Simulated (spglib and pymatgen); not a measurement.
```
LiMg3
1.0
    0.00000     3.48368     3.48368
    3.48368     0.00000     3.48368
    3.48368     3.48368     0.00000
Li Mg
1 3
Direct
  0.50000   0.50000   0.50000
  0.00000   0.00000   0.00000
  0.25000   0.25000   0.25000
  0.75000   0.75000   0.75000
```

Problem. Give the reciprocal lattice vectors (with 2π) and the volume of the Brillouin zone.

Solution. rows in 1/Å:
```
-0.9018   0.9018   0.9018
 0.9018  -0.9018   0.9018
 0.9018   0.9018  -0.9018
```

Zone volume 2.934 Å⁻³.

Problem. Reduce the Γ-centred 6×6×6 Monkhorst–Pack mesh by symmetry and time reversal: how many points are left?

Solution. 16 of 216.

Coordinates from mp-1094603 of the Materials Project (computed, not measured). (spglib and pymatgen; tolerance 0.01 Å.)
